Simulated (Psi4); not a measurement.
cyanogen (C$_{2}$N$_{2}$), singlet, geometry from GFN2-xTB. Base run: SVWN/def2-SV(P) (Psi4).

Geometry (Å):
```xyz
4

N      0.0000     0.0000    -1.8351
C      0.0000     0.0000    -0.6891
C      0.0000     0.0000     0.6891
N      0.0000     0.0000     1.8351
```
All else is at Psi4's defaults (density fitting).
Base energy -184.44886 Eh.

The base run was repeated with changes; each row names its change, and settings that it needs were set with it.

```csv
change,ΔE vs base (µEh),SCF cycles,grid points,basis functions
base,0.0,8,85062,56
basis_guess = sto-3g,0.0,7,85062,56
ints_tolerance = 1e-8,0.0,8,85062,56
puream = true,0.0,8,85062,56
d_convergence = 1e-4,0.0,7,85062,56
guess = sapgau,0.0,8,85062,56
diis_max_vecs = 3,0.0,9,85062,56
scf_type = direct,32.6,10,85062,56
dft_spherical_points = 194,9.5,8,54638,56
guess = gwh,0.0,10,85062,56
dft_radial_scheme = mura,0.0,8,86320,56
dft_nuclear_scheme = stratmann,0.9,8,80046,56
guess = sadno,0.0,9,85062,56
```
